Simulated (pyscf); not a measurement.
**•O–SiH₂–Cl (SMILES [O][SiH2]Cl), doublet**

Gas-phase minimum from PySCF at ωB97X-D3(BJ)/def2-SVP, one conformer. •O–SiH₂–Cl lies 26.1 kcal/mol over its isomer HO–SiH•–Cl (electronic energy, ωB97M-D3(BJ)). 

SMILES: [O][SiH2]Cl
```xyz
5

O      0.8284     1.0897    -0.5518
Si     0.7072    -0.4284     0.1503
Cl     0.7203    -0.3902     2.2041
H     -0.5908    -0.9824    -0.3078
H      1.8930    -1.1865    -0.3196
```
Charge 0, spin multiplicity 2.

Bonds (Å): O1–Si2 1.677, Si2–Cl3 2.054, Si2–H4 1.484, Si2–H5 1.484. Angles (°): O1–Si2–Cl3 113.7, O1–Si2–H4 105.8, O1–Si2–H5 105.8, Cl3–Si2–H4 108.7, Cl3–Si2–H5 108.7, H4–Si2–H5 114.2.

Properties at ωB97X-D3(BJ)/def2-SVP:

```yaml
harmonic_wavenumbers_unscaled: 245, 345, 568, 653, 821, 901, 930, 2288, 2297 cm⁻¹
zero_point_energy: 12.9 kcal/mol
rotational_symmetry_number: 1
Entropy of this conformer at 298 K and 1 atm, rigid rotor and harmonic oscillator, modes under 100 cm⁻¹ raised to 100: 289.7 J/(mol K)
dipole_moment: 1.62 D
Spin expectation value S2: 0.753
```

Single-point totals, which compare only within one level (frozen core for MP2 and CC):

```csv
level,total energy (hartree)
ωB97X-D3(BJ)/def2-TZVP,-826.21869
PBE/def2-TZVP,-825.75930
r²SCAN/def2-TZVP,-826.08890
B3LYP-D3(BJ)/def2-TZVP,-826.22403
PBE0-D3(BJ)/def2-TZVP,-825.82749
M06-2X/def2-TZVP,-826.11092
ωB97M-D3(BJ)/def2-TZVP,-826.28623
UHF/def2-TZVPP,-824.55964
MP2/def2-TZVPP,-825.05269
CCSD/def2-TZVPP,-825.09577
CCSD(T)/def2-TZVPP,-825.11505
```

The CCSD(T) − MP2 part came from the unnamed code, without density fitting, on the same reference.
